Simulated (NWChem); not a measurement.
|  | SMILES | formula | geometry optimised at |
|---|---|---|---|
| A | C/C=C\C | C4H8 | B3LYP/6-31G* (spherical d) |
| B | O1[SiH2]C[Si@H]1O | CH6O2Si2 | B3LYP/6-31G* (spherical d) |
| C | [OH][Sn][Cl] | SnHOCl, singlet | PBE0/def2-SVP |
| D | F/C=C\[Si@H](F)Cl | C2H3ClF2Si | PBE0/def2-SVP |

Question: Rank by dipole moment, lowest first, as NWChem gives it at B97-2/def2-SVP; def2 core potentials past Kr. Flexible species stand in one conformer each, which need not be the lowest.

Answer: A (0.24 D), C (1.80 D), B (2.06 D), D (2.54 D)
